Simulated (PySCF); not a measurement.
Gas-phase reaction: GeF₄ + 2 GeI₂ → GeI₄ + 2 GeF₂

Energies from PySCF, thermal terms from the rigid-rotor harmonic-oscillator model, ideal gas at 1 bar. † marks an energy on the PBE0/def2-TZVP geometry and frequencies; other levels use their own. MP2 and CCSD(T) freeze the core. All species are closed-shell singlets. I: scalar-relativistic def2 core potential, no spin-orbit coupling. Ge: all electrons, no relativistic terms. MP2 isn't extrapolated to the basis-set limit; its ΔH°(298 K) is -19.0 kJ in def2-SVP and -43.9 kJ in def2-TZVPP. CCSD(T) isn't extrapolated to the basis-set limit. The harmonic model lacks anharmonicity and excited electronic states, which grow with temperature; levels with a mode under 35 cm⁻¹ are left out. Soft modes under 120 cm⁻¹ make the harmonic entropy rough for GeI₂, GeI₄.

```tsv
level	ΔE electronic, kJ	ΔH°(298 K), kJ	ΔS°(298 K), J/K	ΔG°(1600 K), kJ
CCSD(T)/def2-SVP†	-7	-10	0	-14
HF/def2-TZVP†	7	5	0	1
MP2/def2-SVP†	-16	-19	0	-23
MP2/def2-TZVPP†	-41	-44	0	-48
PBE/def2-TZVP†	-26	-29	0	-33
PBE0/def2-SVP†	-10	-12	0	-16
PBE0/def2-TZVP	-19	-22	0	-26
```
ΔH° is lowest at MP2/def2-TZVPP† and highest at HF/def2-TZVP†. No reference value is set beside these.
